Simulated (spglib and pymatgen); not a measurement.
LuMoBrO4: a form to analyse

```yaml
crystal:
  lattice:
    - [6.93791, 0.00000, 0.00000]
    - [-0.68156, 7.17022, 0.00000]
    - [-3.29614, -2.71782, 9.89406]
  atoms:
    - { symbol: Lu, position: [0.66430, 0.09910, 0.73000] }
    - { symbol: Lu, position: [0.33570, 0.90090, 0.27000] }
    - { symbol: Lu, position: [0.37930, 0.66550, 0.76760] }
    - { symbol: Lu, position: [0.62070, 0.33450, 0.23240] }
    - { symbol: Mo, position: [0.72750, 0.81610, 0.13400] }
    - { symbol: Mo, position: [0.27250, 0.18390, 0.86600] }
    - { symbol: Mo, position: [0.77200, 0.58540, 0.62700] }
    - { symbol: Mo, position: [0.22800, 0.41460, 0.37300] }
    - { symbol: Br, position: [0.26550, 0.00700, 0.52100] }
    - { symbol: Br, position: [0.73450, 0.99300, 0.47900] }
    - { symbol: Br, position: [0.19010, 0.72110, 0.98480] }
    - { symbol: Br, position: [0.80990, 0.27890, 0.01520] }
    - { symbol: O, position: [0.65490, 0.73330, 0.95530] }
    - { symbol: O, position: [0.34510, 0.26670, 0.04470] }
    - { symbol: O, position: [0.99920, 0.88770, 0.20510] }
    - { symbol: O, position: [0.00080, 0.11230, 0.79490] }
    - { symbol: O, position: [0.64820, 0.62640, 0.20000] }
    - { symbol: O, position: [0.35180, 0.37360, 0.80000] }
    - { symbol: O, position: [0.40750, 0.98730, 0.81420] }
    - { symbol: O, position: [0.59250, 0.01270, 0.18580] }
    - { symbol: O, position: [0.04140, 0.65500, 0.67050] }
    - { symbol: O, position: [0.95860, 0.34500, 0.32950] }
    - { symbol: O, position: [0.72780, 0.39180, 0.69860] }
    - { symbol: O, position: [0.27220, 0.60820, 0.30140] }
    - { symbol: O, position: [0.66920, 0.50050, 0.44630] }
    - { symbol: O, position: [0.33080, 0.49950, 0.55370] }
    - { symbol: O, position: [0.65400, 0.78170, 0.70400] }
    - { symbol: O, position: [0.34600, 0.21830, 0.29600] }
```

Question: Give it as an XYZ file.

Answer: 
```xyz
28
Lattice="6.9379 0.0000 0.0000 -0.6816 7.1702 0.0000 -3.2961 -2.7178 9.8941" Properties=species:S:1:pos:R:3 pbc="T T T"
Lu     2.1351    -1.2734     7.2227
Lu     0.8251     5.7258     2.6714
Lu    -0.3521     2.6856     7.5947
Lu     3.3124     1.7668     2.2994
Mo     4.0494     5.4874     1.3258
Mo    -1.0892    -1.0350     8.5683
Mo     2.8904     2.4934     6.2036
Mo     0.0698     1.9590     3.6905
Br     0.1200    -1.3658     5.1548
Br     2.8403     5.8182     4.7393
Br    -2.4186     2.4939     9.7437
Br     5.3788     1.9585     0.1504
O      0.8950     2.6616     9.4518
O      2.0652     1.7908     0.4423
O      5.6513     5.8076     2.0293
O     -2.6911    -1.3552     7.8648
O      3.4110     3.9479     1.9788
O     -0.4508     0.5045     7.9152
O     -0.5294     4.8663     8.0557
O      3.4896    -0.4139     1.8383
O     -2.3693     2.8742     6.6340
O      5.3295     1.5782     3.2601
O      2.4797     0.9106     6.9120
O      0.4805     3.5418     2.9821
O      2.8307     2.3757     4.4157
O      0.1295     2.0767     5.4783
O      1.6841     3.6916     6.9654
O      1.2761     0.7608     2.9286
```

Coordinates from mp-1194285 of the Materials Project (computed, not measured). Analysis: spglib and pymatgen, 0.01 Å.
